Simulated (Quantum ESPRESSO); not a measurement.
**Quick settings and what they miss: AlPt (P1, 2 atoms in the cell)**

Self-consistent single point.

```
CELL_PARAMETERS angstrom
      3.09155     0.00000     0.00000
      0.00000     3.09155     0.00000
      0.00000     0.00000     3.09155
ATOMIC_POSITIONS crystal
  Al 0.99900 0.02184 0.00485
  Pt 0.50100 0.47816 0.49515
```

Level of theory: PBEsol, GBRV 1.5 ultrasoft (PBESOL) pseudopotentials (plane waves; Quantum ESPRESSO).

Base settings: ecutwfc = 40 Ry; ecutrho = 320 Ry; occupations = smearing; smearing = gaussian; degauss = 0.0073499 Ry; potentials = {Al: al_pbesol_v1.uspp.F.UPF, Pt: pt_pbesol_v1.4.uspp.F.UPF}; K_POINTS = automatic 11 11 11 0 0 0; conv_thr = 1e-10 Ry; mixing_beta = 0.7.

Tight run (finer mesh or higher cutoff; not a proven limit): ecutwfc: 40 Ry → 56 Ry; ecutrho: 320 Ry → 448 Ry; conv_thr: 1e-10 Ry → 7.3e-11 Ry; K_POINTS: automatic 11 11 11 0 0 0 → automatic 15 15 15 0 0 0. It gave Fermi level (on the code's own zero) 16.34 eV; pressure -4.90 GPa; largest force (vector length) 0.507 eV/Å.

Quick runs, as changes from the base:
- A: the base itself
- B: ecutwfc: 40 Ry → 28 Ry; ecutrho: 320 Ry → 224 Ry; K_POINTS: automatic 11 11 11 0 0 0 → automatic 8 8 8 1 1 1
- C: ecutwfc: 40 Ry → 28 Ry; ecutrho: 320 Ry → 224 Ry; pseudopotentials: {Al: al_pbesol_v1.uspp.F.UPF, Pt: pt_pbesol_v1.4.uspp.F.UPF} → {Al: al_lda_v1.uspp.F.UPF, Pt: pt_lda_v1.4.uspp.F.UPF}; K_POINTS: automatic 11 11 11 0 0 0 → automatic 4 4 4 0 0 0 [LDA (PZ)]
- D: ecutwfc: 40 Ry → 20 Ry; ecutrho: 320 Ry → 160 Ry; K_POINTS: automatic 11 11 11 0 0 0 → automatic 4 4 4 1 1 1
- E: ecutwfc: 40 Ry → 32 Ry; ecutrho: 320 Ry → 256 Ry; conv_thr: 1e-10 Ry → 7.3e-05 Ry; K_POINTS: automatic 11 11 11 0 0 0 → automatic 2 2 2 0 0 0
- F: conv_thr: 1e-10 Ry → 7.3e-06 Ry; K_POINTS: automatic 11 11 11 0 0 0 → automatic 4 4 4 0 0 0

Energies are extrapolated to zero smearing width, which holds to low order in the width alone (under cold and Methfessel-Paxton smearing the free energy itself is taken).

Dashes: energy of C, another energy zero; pressure of E, F, not trusted under this conv_thr with d or f elements.

† marks runs with another functional, U, potentials or spin treatment: their distance from the tight run is not a convergence error alone.

The count of work is k-points × plane waves × bands × iterations; it is no time. 

The starting cell comes from a database of computed structures (which also holds hypothetical and non-ambient phases and stackings), without a prior relaxation at this level. Its atoms were displaced at random from the sites of space group no. 221. Spin polarisation is off. In the base run, with a pressure of about -5 GPa the cell is away from its equilibrium volume at this level.

```tsv
run	energy less tight (meV/atom)	pressure less tight (GPa)	largest miss in a force vector (eV/Å)	count of work / tight
A	12.1	-0.39	0.003	0.22
B	65.6	-7.30	0.005	0.049
C†	–	-11.41	0.088	0.0069
D	3026.4	-165.26	0.047	0.0036
E	426.7	–	0.261	0.0013
F	26.3	–	0.017	0.0071
```

Among the runs at the tight run's level, the energy misses run from 12.1 to 3026.4 meV/atom.
